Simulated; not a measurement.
A user runs the unnamed code on Y2Ge2O7 (Fd-3m, 22 atoms in the cell) and asks whether the run is sound. The aim is a self-consistent single point with DFT, PBEsol, plane waves, default PAW files made with PBE.

The input file:

Input for the unnamed code:
```yaml
crystal:
  lattice:
    - [0.000000, 4.907383, 4.907383]
    - [4.907383, 0.000000, 4.907383]
    - [4.907383, 4.907383, 0.000000]
  atoms:
    - { symbol: Y, position: [0.625000, 0.625000, 0.625000] }
    - { symbol: Y, position: [0.625000, 0.625000, 0.125000] }
    - { symbol: Y, position: [0.625000, 0.125000, 0.625000] }
    - { symbol: Y, position: [0.125000, 0.625000, 0.625000] }
    - { symbol: Ge, position: [0.125000, 0.125000, 0.125000] }
    - { symbol: Ge, position: [0.125000, 0.125000, 0.625000] }
    - { symbol: Ge, position: [0.125000, 0.625000, 0.125000] }
    - { symbol: Ge, position: [0.625000, 0.125000, 0.125000] }
    - { symbol: O, position: [0.045000, 0.455000, 0.455000] }
    - { symbol: O, position: [0.455000, 0.045000, 0.045000] }
    - { symbol: O, position: [0.455000, 0.045000, 0.455000] }
    - { symbol: O, position: [0.045000, 0.455000, 0.045000] }
    - { symbol: O, position: [0.455000, 0.455000, 0.045000] }
    - { symbol: O, position: [0.045000, 0.045000, 0.455000] }
    - { symbol: O, position: [0.205000, 0.795000, 0.205000] }
    - { symbol: O, position: [0.795000, 0.205000, 0.795000] }
    - { symbol: O, position: [0.795000, 0.205000, 0.205000] }
    - { symbol: O, position: [0.205000, 0.795000, 0.795000] }
    - { symbol: O, position: [0.795000, 0.795000, 0.205000] }
    - { symbol: O, position: [0.205000, 0.205000, 0.795000] }
    - { symbol: O, position: [0.500000, 0.500000, 0.500000] }
    - { symbol: O, position: [0.750000, 0.750000, 0.750000] }
basis:
  ecutwfc: 12.5 Ry
kpoints:
  mp_grid: { grid: [4, 4, 4] }
hamiltonian:
  xc: pbesol
  pseudopotentials: { kind: paw }
scf:
  occupations: { method: gaussian, width: 0.0073 Ry }
output:
  forces: true
  eigenvalues: true
  stress: true
```

Log, with long lists cut:

```
WARN basis.ecutwfc = 170.071164037425 eV is below the records' recommended cutoff, and the density's cutoff is lower with it unless basis.ecutrho_ratio is high …
   [... lines left out ...]
Bands: 114, of which v1, the nominal top of the filled ones, is band 92 counted from 1 (91 counted from 0)
Symmetry: 48 space group operations
Space group: Fd-3m (ITA 227), of the structure as read, at distance tolerance 6.2e-5 Å
k-points: 8 of 64
PAW frozen core: Y, regenerated for the run's functional, and the local potential with it
PAW frozen core: Ge, regenerated for the run's functional, and the local potential with it
PAW frozen core: O, regenerated for the run's functional, and the local potential with it
Initial density: superposition of atomic densities (neutral atoms: chi_scale 0, normalization atom), corrected by the library's trained network
Initial wavefunctions: pseudopotential atomic-orbital guess
Eigensolver: davidson
Functional: x = pbesol(κ = 0.804, μ = 0.12345679012345678), c = pbesol(β = 0.046)
SCF iter   1: F=—  HF=-39843.565351 eV  |F-HF|=—  |Δ(HF+E_count)|=         —  Δρ=2.68e-1  dr2=8.22e1  ethr=1.77e-3  ⟨swp⟩=5.6  Hψ=3554  notcnv=0  defer=21
all-band conjugate gradients solve this SCF's bands
preconditioner: auto → Resta (q_TF=auto, 2.617 Å⁻¹)
   [... lines left out ...]
SCF iter   7: F=—  HF=-39788.152465 eV  |F-HF|=—  |Δ(HF+E_count)|=   1.52e-5  Δρ=5.01e-5  dr2=4.25e-6  ethr=6.90e-8  ⟨swp⟩=2.1  Hψ=1400  notcnv=0  defer=139
SCF iter   8: F=—  HF=-39788.152904 eV  |F-HF|=—  |Δ(HF+E_count)|=   4.39e-4  Δρ=1.09e-5  dr2=3.08e-7  ethr=2.31e-9  ⟨swp⟩=2.0  Hψ=1502  notcnv=0  defer=139
SCF iter   9: F=-39788.152904 eV  HF=-39788.152904 eV  |F-HF|=1.37e-9  |Δ(HF+E_count)|=   5.92e-8  Δρ=1.69e-6  dr2=6.47e-9  ethr=5.43e-11  ⟨swp⟩=10.1  Hψ=3894  notcnv=0
SCF 1 converged in 9 iterations: F = -39788.152904 eV  dr2 = 6.47e-9
Free energy (F): -39788.152904 eV
Internal energy: -39788.152904 eV  (E = F + TS)
E sigma→0 (E₀):  -39788.152904 eV
Fermi energy:    11.657650 eV
--- Forces (eV/Å), atoms counted from 1 ---
  atom   1  Y      0.00000000     0.00000000     0.00000000
  atom   2  Y      0.00000000    -0.00000000     0.00000000
  atom   3  Y      0.00000000    -0.00000000     0.00000000
  atom   4  Y      0.00000000     0.00000000    -0.00000000
  atom   5  Ge     0.00000000    -0.00000000    -0.00000000
  atom   6  Ge     0.00000000    -0.00000000    -0.00000000
  atom   7  Ge     0.00000000     0.00000000    -0.00000000
  atom   8  Ge     0.00000000    -0.00000000     0.00000000
   [... lines left out ...]
  atom  22  O     -0.00000000    -0.00000000     0.00000000
--- Stress (GPa, compression-positive) ---
       -7.280421      -0.000000       0.000000
        0.000000      -7.280421       0.000000
        0.000000       0.000000      -7.280421
  P = ⅓ Tr σ = -7.2804 GPa (-72.804 kbar)
  The stress holds the Pulay correction. Without it, at fixed plane waves, as pw.x and ABINIT print it: P = -556.3689 GPa
```

Problem. Can these results be used? Check the input.

Solution. The run is not sound. The fault is a basis or grid far too coarse for these potentials. Far below the cutoff that the potentials were made for, the basis cannot represent the orbitals near the nuclei, and energies, forces and above all the stress go wrong. To fix it, restore the cutoff that the potentials need and check convergence. The run converged in 9 iterations without an error; against the sound input the free energy rises by 12.8 eV/atom, the pressure goes from 6.05 to -7.28 GPa, the largest force goes from 0.343 to 0.857 eV/Å and the gap on the mesh goes from 3.703 to 1.823 eV. At a fixed set of plane waves, without the program's Pulay estimate, the pressure is -556.37 GPa against 5.33 GPa.

An input that runs soundly differs in these lines (not the only fix; some lines may just follow from the change or write a value another way):
```diff
-  ecutwfc: 12.5 Ry
+  ecutwfc: 30.9 Ry
```

With that input, the run converged in 8 iterations: free energy E − TS (on the zero of these files) -40069.9170 eV; top of the valence band (on the code's own zero) 10.17 eV; gap on the k-point mesh 3.70 eV; pressure 6.05 GPa; largest force (vector length) 0.343 eV/Å (DFT, PBEsol, plane waves, default PAW files made with PBE).

On the sound input: the starting cell was generated: these elements placed on a structure prototype, without a prior relaxation; it need not be a known phase or ordering of this composition. Its lattice was rescaled by a random factor within 2.5 % of one. With a pressure of about 6 GPa the cell is away from its equilibrium volume at this level. The unnamed code's pressure includes its estimate of the finite-basis (Pulay) stress. Without the estimate this run gives 5.33 GPa.
